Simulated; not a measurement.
A short convergence ladder for YN (I4mm, 2 atoms in the cell)

```
CELL_PARAMETERS angstrom
      0.00000     2.42780     2.42780
      2.42780     0.00000     2.42780
      2.42780     2.42780     0.00000
ATOMIC_POSITIONS crystal
  Y  0.01030 0.01030 0.98970
  N  0.50000 0.50000 0.50000
```

Base method: PBE, PAW files (plane waves).

Base settings: basis.ecutwfc = 30.9 Ry; kpoints.mp_grid.grid = 9 9 9; hamiltonian.xc = pbe; hamiltonian.pseudopotentials = {kind: paw} (the program's default PAW files); scf.occupations.method = fermi_dirac; scf.occupations.width = 0.0007 Ry.

**The width of Fermi-Dirac smearing**

The mesh stays at the base's, so the ladder's end is converged at best in this setting alone.

Only quantities that move along the ladder and can be compared are tabulated.

| scf.occupations.width | free energy less the last step's (meV/atom) | pressure (GPa) | largest difference of a force vector from the last step's (eV/Å) |
|---|---|---|---|
| 0.0735 Ry | -391.12 | 8.62 | 0.168 |
| 0.0367 Ry | -49.73 | 5.42 | 0.097 |
| 0.0147 Ry | -2.61 | 5.30 | 0.027 |
| 0.0073 Ry | -0.31 | 5.35 | 0.007 |
| 0.0015 Ry | 0.00 | 5.37 | 0.000 |

Widest scf.occupations.width that holds the pressure within 1 GPa of the last step, with all finer ones: 0.0367 Ry; the step before is off by 3.2 GPa.

Widest scf.occupations.width that holds the free energy within 1 meV/atom of the last step, with all finer ones: 0.0073 Ry; the step before is off by 2.6 meV/atom.

Widest scf.occupations.width that holds the forces within 0.02 eV/Å of the last step, with all finer ones: 0.0073 Ry; the step before is off by 0.027 eV/Å.

On the base run: the starting cell has typed, rounded lattice constants, without a prior relaxation at this level. Its lattice was rescaled by up to half a per cent. One atom was moved a little off its site on purpose. In the base run, with a pressure of about 5 GPa the cell is away from its equilibrium volume at this level. The program's pressure includes its estimate of the finite-basis (Pulay) stress.

Keys are those of the program.
